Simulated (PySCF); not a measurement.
F3Si, SMILES [Si](F)(F)F (connectivity only; charge and spin as stated), charge +1, multiplicity 1.

Coordinates come from a TPSSh-D3(BJ)/def2-TZVP optimisation. The multiplicity is an assumed one; other spin states were not compared. The isomer is the one that the SMILES or the coordinates give; other isomers of the formula were not compared.

Method: PySCF with TDA-PBE0/def2-SVPD.

Vertical excitations; the highest root listed may be one member of a degenerate set.  State labels are in the subgroup C2v.

| state | symmetry | energy (eV) | λ (nm) | f | main pairs |
|---|---|---|---|---|---|
| S1 | B1 | 8.81 | 141 | 0.000 | HOMO→LUMO 99 % |
| S2 | A2 | 9.42 | 132 | 0.000 | HOMO−1→LUMO (degenerate set) |
| S3 | B2 | 9.42 | 132 | 0.000 | HOMO−2→LUMO (degenerate set) |
| S4 | A2 | 9.87 | 126 | 0.000 | HOMO→LUMO+1 100 % |
| S5 | B1 | 9.92 | 125 | 0.037 | HOMO−3→LUMO (degenerate set) |
| S6 | A1 | 9.92 | 125 | 0.037 | HOMO−4→LUMO (degenerate set) |
| S7 | B2 | 10.77 | 115 | 0.139 | HOMO−5→LUMO 98 % |
| S8 | A2 | 10.85 | 114 | 0.000 | HOMO−3→LUMO+1 (degenerate set) |
| S9 | B2 | 10.85 | 114 | 0.000 | HOMO−4→LUMO+1 (degenerate set) |
| S10 | B1 | 11.00 | 113 | 0.012 | HOMO−1→LUMO+1 60 %, HOMO−7→LUMO 37 % |
| T1 | B1 | 8.42 | 147 | 0 | HOMO→LUMO 99 % |
| T2 | A2 | 8.97 | 138 | 0 | HOMO−1→LUMO (degenerate set) |
| T3 | B2 | 8.97 | 138 | 0 | HOMO−2→LUMO (degenerate set) |
| T4 | B1 | 9.35 | 133 | 0 | HOMO−3→LUMO 97 % |
Triplets are in the Tamm–Dancoff approximation.
